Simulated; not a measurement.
C3H12AlN, charge -1, doublet, at the geometry of the source list (a state made from the parent by changing its charge; the spin is typed, not shown lowest) (a gas-phase anion, which may not be bound at this level); the program with PBE/STO-3G.

Here is a job for the program.
Input for the program:
```yaml
crystal:
  periodic: [false, false, false]
  atoms:
    - {symbol: Al, position_ang: [-0.22970000, 0.10930000, 0.18870000]}
    - {symbol: C, position_ang: [0.07640000, 2.07460000, -0.10250000]}
    - {symbol: H, position_ang: [0.91420000, 2.33510000, -0.76040000]}
    - {symbol: H, position_ang: [0.26990000, 2.59580000, 0.83980000]}
    - {symbol: H, position_ang: [-0.80050000, 2.56640000, -0.53400000]}
    - {symbol: C, position_ang: [0.41760000, -0.70280000, 1.90900000]}
    - {symbol: H, position_ang: [0.88060000, 0.03470000, 2.57330000]}
    - {symbol: H, position_ang: [1.14990000, -1.51310000, 1.80690000]}
    - {symbol: H, position_ang: [-0.41310000, -1.12990000, 2.47980000]}
    - {symbol: C, position_ang: [-1.79810000, -0.75040000, -0.72710000]}
    - {symbol: H, position_ang: [-2.55100000, -0.00950000, -1.01280000]}
    - {symbol: H, position_ang: [-2.31660000, -1.45800000, -0.07330000]}
    - {symbol: H, position_ang: [-1.57060000, -1.30750000, -1.64370000]}
    - {symbol: N, position_ang: [1.30260000, -0.62080000, -1.07790000]}
    - {symbol: H, position_ang: [1.40130000, -1.62610000, -0.96870000]}
    - {symbol: H, position_ang: [2.18860000, -0.17920000, -0.84890000]}
    - {symbol: H, position_ang: [1.07850000, -0.41860000, -2.04820000]}
basis:
  gaussian:
    orbitals: STO-3G
hamiltonian:
  xc: pbe
total_charge: -1
magnetization: {spin_polarized: true, initial_magnetization: 1}
```

Output, abridged:

```
Functional definition: PBE
534 factors; integrals over basis functions are off by at most 5.9e-5 eV
mean field evaluation 1: about -11234.8981 eV, gradient 1.4e1 eV
mean field evaluation 2: about -11231.2616 eV, gradient 2.5e1 eV
mean field evaluation 4: about -11236.2035 eV, gradient 6.5e0 eV
mean field evaluation 8: about -11236.4514 eV, gradient 6.0e0 eV
mean field evaluation 16: about -11237.0494 eV, gradient 3.1e-4 eV
mean field -11237.04941400 eV, -412.9539492187 hartree, gradient 1.2e-5 eV, S^2 0.751556; 1 other end points of the search recorded, 0 dependent functions left out
reference -11237.04944172 eV, -412.9539502374 hartree; 26, 25 occupied and 15, 16 virtual orbitals, 534 factors
Total energy: -11237.04944172 eV, -412.9539502374 hartree
```
